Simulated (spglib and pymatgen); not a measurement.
CeSiGePd2 in I4mm

Space group I4mm (No. 107); a = b = 4.254 Å, c = 10.156 Å, α = β = γ = 90.00°

| atom | site | symmetry | x | y | z |
|---|---|---|---|---|---|
| Ce | 2a | 4mm | 0.0000 | 0.0000 | 0.9990 |
| Si | 2a | 4mm | 0.0000 | 0.0000 | 0.3760 |
| Ge | 2a | 4mm | 0.0000 | 0.0000 | 0.6133 |
| Pd | 4b | 2mm. | 0.0000 | 0.5000 | 0.2558 |

**Question.** Describe the stacking of atomic layers parallel to (100) and the surface mesh of an ideal cut.

**Answer.** Surface mesh 4.254 Å × 10.156 Å, angle 90.0°, area 43.20 Å². The stacking repeats (up to a lateral shift) every 2.127 Å. Layers (atoms within 0.1 Å grouped), per mesh:

| layer | height (Å) | atoms | gap to next (Å) |
|---|---|---|---|
| 1 | 0.00 | Ce Ge Pd2 Si | 2.13 |

Structure: Materials Project mp-1226545, relaxed with DFT. By spglib and pymatgen, symprec 0.01 Å.
